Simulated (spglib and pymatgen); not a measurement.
## PbAu₂ in Pbcn

Space group Pbcn (No. 60); a = 7.992 Å, b = 5.691 Å, c = 11.430 Å, α = 90.00°, β = 90.00°, γ = 90.00°

```csv
atom,site,symmetry,x,y,z
Pb,8d,1,0.1265,0.4872,0.3752
Au,4c,.2.,0.0000,0.0302,0.2500
Au,8d,1,0.2786,0.2112,0.1267
Au,4a,-1,0.0000,0.0000,0.0000
```

Question: Expand the sites to the full conventional cell.

Answer: 24 atoms, in fractional coordinates:

| atom | x | y | z |
|---|---|---|---|
| Pb | 0.1265 | 0.4872 | 0.3752 |
| Pb | 0.1265 | 0.5128 | 0.8752 |
| Pb | 0.3735 | 0.0128 | 0.8752 |
| Pb | 0.3735 | 0.9872 | 0.3752 |
| Pb | 0.6265 | 0.0128 | 0.6248 |
| Pb | 0.6265 | 0.9872 | 0.1248 |
| Pb | 0.8735 | 0.4872 | 0.1248 |
| Pb | 0.8735 | 0.5128 | 0.6248 |
| Au | 0.0000 | 0.0302 | 0.2500 |
| Au | 0.0000 | 0.9698 | 0.7500 |
| Au | 0.5000 | 0.4698 | 0.7500 |
| Au | 0.5000 | 0.5302 | 0.2500 |
| Au | 0.2214 | 0.2888 | 0.6267 |
| Au | 0.2214 | 0.7112 | 0.1267 |
| Au | 0.2786 | 0.2112 | 0.1267 |
| Au | 0.2786 | 0.7888 | 0.6267 |
| Au | 0.7214 | 0.2112 | 0.3733 |
| Au | 0.7214 | 0.7888 | 0.8733 |
| Au | 0.7786 | 0.2888 | 0.8733 |
| Au | 0.7786 | 0.7112 | 0.3733 |
| Au | 0.0000 | 0.0000 | 0.0000 |
| Au | 0.0000 | 0.0000 | 0.5000 |
| Au | 0.5000 | 0.5000 | 0.0000 |
| Au | 0.5000 | 0.5000 | 0.5000 |

Coordinates from mp-1190478 of the Materials Project (computed, not measured). (spglib and pymatgen; tolerance 0.01 Å.)
